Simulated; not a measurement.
Process, species as SMILES: C1=C[SiH2]CC[SiH2]1 [1,2,3,4-tetrahydro-1,4-disiline] → [SiH3]CC#CC[SiH3]
Structures are relaxed separately at B3LYP-D3(BJ)/def2-TZVP, one conformer each, not searched for the lowest. Frequencies are from the program.

Quantity: isomerisation energy (enthalpy at 298 K, with B3LYP-D3(BJ) rigid-rotor harmonic-oscillator terms), in kJ/mol. Valence correlation only, unless marked. Spin-orbit coupling is left out. Non-relativistic. CBS(X,Y): correlation extrapolated as X^-3; Hartree-Fock from the larger set.

```
level                                        program  isomerisation energy (kJ/mol)  minus last row
------------------------------------  --------------  -----------------------------  --------------
HF/6-31G*                                    unnamed                          128.3           -23.6
B3LYP-D3(BJ)/def2-TZVPD              unnamed + dftd3                          143.6            -8.3
PBE0/def2-TZVPD                              unnamed                          152.1             0.2
HSE06-D4/def2-TZVPD                  unnamed + dftd4                          160.1             8.2
HSE06/def2-TZVPD                             unnamed                          152.2             0.3
CAM-B3LYP-D3(BJ)/def2-TZVPD          unnamed + dftd3                          143.9            -8.0
MP2/6-31G*                                   unnamed                          139.9           -12.0
SCS-MP2/6-31G                                unnamed                          122.1           -29.8
SCS-MP2/aug-cc-pV(T+d)Z                      unnamed                          136.2           -15.7
CCSD(T)/CBS(cc-pV(T+d)Z,cc-pV(Q+d)Z)         unnamed                          151.9             0.0
```
